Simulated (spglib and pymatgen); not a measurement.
```cif
data_As4Rh6Sr
_chemical_formula_sum 'Sr1 As4 Rh6'
_space_group_name_H-M_alt 'P-6m2'
_space_group_IT_number 187
_space_group_name_Hall 'P -6 2'
_cell_length_a 7.25172
_cell_length_b 7.25172
_cell_length_c 3.83568
_cell_angle_alpha 90.000
_cell_angle_beta 90.000
_cell_angle_gamma 120.000
loop_
_atom_site_label
_atom_site_type_symbol
_atom_site_symmetry_multiplicity
_atom_site_Wyckoff_symbol
_atom_site_fract_x
_atom_site_fract_y
_atom_site_fract_z
_atom_site_occupancy
Sr1 Sr 1 a 0.00000 0.00000 0.00000 1
As1 As 3 k 0.38148 0.19074 0.50000 1
As2 As 1 c 0.33333 0.66667 0.00000 1
Rh1 Rh 3 k 0.20225 0.40450 0.50000 1
Rh2 Rh 3 j 0.53468 0.06937 0.00000 1
```

Do the factor-group analysis of the Γ-point phonons.

Point group -6m2, 11 atoms in the primitive cell, 33 modes. Γ = 3A1' + 3A2' + 8E' + 5A2'' + 3E''. Acoustic: E' + A2''. IR active: 7E' + 4A2''. Raman active: 3A1' + 7E' + 3E''. Silent: 3A2'. (Labels as in phonopy's character tables, standard setting.)

Coordinates from mp-16045 of the Materials Project (computed, not measured). (spglib and pymatgen; tolerance 0.01 Å.)
